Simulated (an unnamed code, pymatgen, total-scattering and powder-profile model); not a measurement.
**Polymorphs of LiZn4As3 by powder diffraction**

Calculated pattern (pymatgen): kinematic powder X-ray diffraction, neutral independent atoms without anomalous dispersion, Lorentz-polarisation factor of an unpolarised beam without monochromator, no thermal factor. In this Laue class inequivalent planes fall at the same angle; a line is named by one strong member, which may differ between radiations.

Reference patterns for Cu Kα (mean) X-rays, λ = 1.54184 Å (the strongest 22 lines at most, each phase's strongest in the range = 100):

A. LiZn4As3: R-3m, a = 4.158 Å, c = 31.332 Å, 24 atoms in the cell, 5.24 g/cm³.

d 5.222 Å (6.4, 006), d 3.578 Å (52, 101), d 3.510 Å (26, 012), d 3.481 Å (36, 009), d 3.272 Å (24, 104), d 3.122 Å (8.4, 015), d 2.364 Å (95, 1 0 10), d 2.089 Å (7.1, 0 0 15), d 2.079 Å (100, 110), d 2.003 Å (23, 1 0 13), d 1.901 Å (12, 0 1 14), d 1.798 Å (7.2, 021), d 1.789 Å (3.7, 202), d 1.785 Å (31, 119), d 1.755 Å (4.0, 024), d 1.720 Å (7.0, 1 0 16), d 1.561 Å (25, 0 2 10), d 1.474 Å (13, 1 1 15), d 1.442 Å (7.7, 0 2 13), d 1.437 Å (5.7, 0 1 20), d 1.403 Å (4.2, 2 0 14), d 1.360 Å (5.5, 211)

B. LiZn4As3: P4/mmm, a = 4.105 Å, c = 9.800 Å, 8 atoms in the cell, 4.96 g/cm³.

d 4.900 Å (24, 002), d 4.105 Å (5.7, 100), d 3.786 Å (35, 101), d 3.147 Å (35, 102), d 2.783 Å (13, 111), d 2.556 Å (3.9, 103), d 2.497 Å (12, 112), d 2.170 Å (100, 113), d 2.104 Å (5.0, 104), d 2.053 Å (45, 200), d 2.009 Å (5.9, 201), d 1.893 Å (7.5, 202), d 1.872 Å (5.9, 114), d 1.804 Å (8.5, 211), d 1.769 Å (7.5, 105), d 1.719 Å (12, 212), d 1.633 Å (10, 006), d 1.624 Å (7.9, 115), d 1.469 Å (3.1, 214), d 1.451 Å (14, 220), d 1.436 Å (1.9, 221), d 1.392 Å (2.5, 222)

All phases are invented structures, not known compounds.

Simulated profile: kinematic lines, pseudo-Voigt shape with a Gaussian part from the instrument and a Lorentzian part 0.9λ/(D cos θ) + 4ε tan θ from the sample; no absorption or asymmetry.

The scan: Cu Kα1+Kα2 X-rays, λ = 1.5406 Å (Kα1); 5° to 65° in steps of 0.01°; instrument width H² = U tan²θ + V tan θ + W with U = 0.0249, V = -0.00215, W = 0.00665 deg²; strongest peak 3000 counts, Poisson noise, background 0.5 % of it at low angle. Picked peaks:

```tsv
2θ (°)	height
8.463	35.2
16.969	8.6
24.886	67.5
25.490	64.1
27.266	29.3
28.585	11.0
31.908	1.1
34.377	1.8
38.064	97.5
40.402	2.2
43.510	100.0
45.274	23.4
47.827	11.3
51.135	32.8
52.099	6.1
53.204	7.1
56.544	1.7
59.154	19.7
61.840	2.8
63.067	9.9
64.739	8.3
```

Each line has a Kα2 partner, which isn't picked apart here.

Q: Which form is this?

A (LiZn4As3, R-3m): its lines 003 (d = 10.444 Å) at 8.46°, 006 (d = 5.222 Å) at 16.97°, 1 0 10 (d = 2.364 Å) at 38.06° and 0 2 10 (d = 1.561 Å) at 59.15° stand free of the others.

The sample is form A alone (crystallites of 25 nm and microstrain 0.0005).

Measured cost of this study's runs, whether or not they are used above (LiZn4As3), all on 4 threads of AMD EPYC 7R13 (Zen 3), shared host:

| program | run | level | atoms | k-mesh | cutoff | runs | wall time |
| --- | --- | --- | --- | --- | --- | --- | --- |
| pymatgen | X-ray powder pattern | – | – | – | – | 2 | 1.3 s each |
| unnamed code | cell relaxation | PBE | 8 | 8×8×8 | 420 eV | 1 | 63 s |
| unnamed code | cell relaxation | PBE | 8 | 7×7×3 | 420 eV | 1 | 21 s |

[Logs are printed without paths, hosts, clocks, repeated set-up lines and the standing remarks that a program may print on its own settings, such as how far it seeks lower states.]

[A formula made up here can match a known compound.]
